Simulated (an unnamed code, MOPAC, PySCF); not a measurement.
Isomers of H6O2Si3. Isolated molecules, 0 K electronic values unless said otherwise. One relaxed conformer stands for each flexible species; it need not be the lowest. Strings in code marks are SMILES.

Quantity: electronic energy of isomers of H6O2Si3 relative to `O1[SiH2]O[SiH2][SiH2]1`, in kcal/mol. The restricted reference of `O[SiH](O)[SiH]=[SiH2]` is unstable towards unrestricted orbitals. Semi-empirical values (MOPAC) are differences of heats of formation.

Level 1: frozen-core CCSD(T)/cc-pVTZ // B3LYP-D3(BJ)/def2-TZVP (unnamed code)
Level 2: ωB97X-D3(BJ)/def2-TZVP // B3LYP-D3(BJ)/def2-TZVP (PySCF)
Level 3: M06-2X/6-31G* // B3LYP-D3(BJ)/def2-TZVP (PySCF)
Level 4: PM6 // B3LYP-D3(BJ)/def2-TZVP (MOPAC)

| species | level 1 | level 2 | level 3 | level 4 |
|---|---|---|---|---|
| `O[SiH2][Si@@H]1O[SiH2]1` (H–O–Si–Si torsion 178°, O–Si–Si–Si torsion -139°) | 68.1 | 70.5 | 71.0 | 61.2 |
| `O[Si@@]1([SiH3])O[SiH2]1` (H–O–Si–Si torsion 178°) | 60.6 | 63.2 | 63.4 | 53.1 |
| `O[SiH](O)[SiH]=[SiH2]` | 75.6 | 83.5 | 84.4 | 81.6 |
| `O[SiH]1[SiH2]O[SiH2]1` (H–O–Si–Si torsion 44°) | 41.9 | 42.1 | 44.8 | 45.8 |
| `O[Si@@H]1O[SiH2][SiH2]1` (H–O–Si–Si torsion 179°) | 32.7 | 33.1 | 35.5 | 39.9 |
| `O=[SiH]O[SiH2][SiH3]` (O–Si–O–Si torsion 0°, Si–O–Si–Si torsion 0°) | 50.8 | 53.7 | 53.1 | 47.2 |
| `O=[Si](O)[SiH2][SiH3]` (Si–Si–O–H torsion -178°, O–Si–Si–Si torsion -108°) | 68.1 | 70.5 | 74.0 | 65.6 |
| `O=[Si]([SiH3])[SiH2]O` (Si–Si–Si–O torsion 1°, Si–Si–O–H torsion -179°) | 83.3 | 86.2 | 88.4 | 79.4 |
